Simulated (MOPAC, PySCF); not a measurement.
H$_{3}$ClOSi, SMILES `[SiH2](O)Cl` (H–O–Si–Cl torsion 61°), neutral singlet in the gas phase. 

Cartesian coordinates (Å):
```xyz
6

O      1.2586    -0.3300     0.1468
Si    -0.3592    -0.1263     0.0643
Cl    -0.8638     1.8660     0.0616
H      1.8021     0.0216    -0.5600
H     -0.9143    -0.7509     1.2787
H     -0.9280    -0.6915    -1.1808
```
Charge 0, spin multiplicity 1.

All levels are single points at this geometry (PBE0-D4/def2-TZVP); Pople sets use spherical d functions. Orbital energies aren't observables, and empty levels follow the basis.

PM6 in MOPAC gives HOMO (eV) = -10.85.

**Question.** Estimate the HOMO (eV) from each of these levels: PBE-D3(BJ)/def2-TZVP in PySCF; PBE0-D4/def2-TZVP in PySCF; B3LYP/6-311+G** in PySCF; B3LYP/LANL2DZ in PySCF; BP86/6-31G* in PySCF; M06-2X/6-31G* in PySCF; PBE/6-31G* in PySCF; SVWN5/6-31G* in PySCF; HF/3-21G in PySCF; HF/STO-3G in PySCF; PM3 in MOPAC; PM7 in MOPAC.

**Answer.** 
```csv
level,HOMO (eV)
PBE-D3(BJ)/def2-TZVP in PySCF,-7.48
PBE0-D4/def2-TZVP in PySCF,-8.88
B3LYP/6-311+G** in PySCF,-8.74
B3LYP/LANL2DZ in PySCF,-8.73
BP86/6-31G* in PySCF,-7.48
M06-2X/6-31G* in PySCF,-10.11
PBE/6-31G* in PySCF,-7.36
SVWN5/6-31G* in PySCF,-7.40
HF/3-21G in PySCF,-12.32
HF/STO-3G in PySCF,-10.02
PM3 in MOPAC,-9.95
PM7 in MOPAC,-11.48
```
